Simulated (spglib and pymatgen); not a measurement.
ZnAsPt5: one structure

ZnAsPt$_{5}$: tetragonal, a = 3.9257 Å, b = 3.9257 Å, c = 7.1371 Å, α = 90.00°, β = 90.00°, γ = 90.00°.

Question: Compute d for (2 -1 -1) and (322) and their interplanar angle.

Answer: d(2 -1 -1) = 1.705 Å, d(322) = 1.041 Å, angle between normals 67.0°; both lie in the zone [0 -1 1].

Question: Compute d for (232) and (3 -2 3) and their interplanar angle.

Answer: d(232) = 1.041 Å, d(3 -2 3) = 0.990 Å, angle between normals 83.0°; both lie in the zone [1 0 -1].

Question: Compute d for (322) and (2 3 -1) and their interplanar angle.

Answer: d(322) = 1.041 Å, d(2 3 -1) = 1.076 Å, angle between normals 34.0°; both lie in the zone [-8 7 5].

Coordinates from mp-1025356 of the Materials Project (computed, not measured). Worked out with spglib and pymatgen to 0.01 Å.
